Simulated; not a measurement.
Someone proposes this structure and relaxes it. [Al(Me)2F]+, start shape: trigonal planar.

```xyz
10

Al     0.7518     0.0011     0.0037
C     -0.2415    -1.7193     0.0037
H     -0.9779    -1.7759     0.8083
H      0.4187    -2.5812     0.1318
H     -0.7732    -1.8645    -0.9423
C     -0.2412     1.7211     0.0037
H     -1.3248     1.5703     0.0116
H     -0.0207     2.3069    -0.8942
H     -0.0022     2.3405     0.8703
F      2.4109     0.0011     0.0037
```
Charge +1, spin multiplicity 2.

Task: Does this structure survive relaxation with PBE0/def2-TZVP, unrestricted, and what comes out?

Result: After 16 energy evaluations the energy has fallen by 0.49 eV and the intended bonds are there, in a shape that is trigonal planar. The end point (C1): minimum.

Final distances Al1–C2 1.978 Å, Al1–C6 2.088 Å, Al1–F10 1.614 Å; angles at Al1 109, 117, 134°.

At the end point <S²> = 0.76. Bonds are judged by distance (1.2 times the sum of covalent radii, 1.32 for bridging hydrogen, 1.5 where pieces are held stiffly; atoms across a flat four-ring of two O, N, S or halogen bridges, and doubly bridged s-block atoms, are not joined).
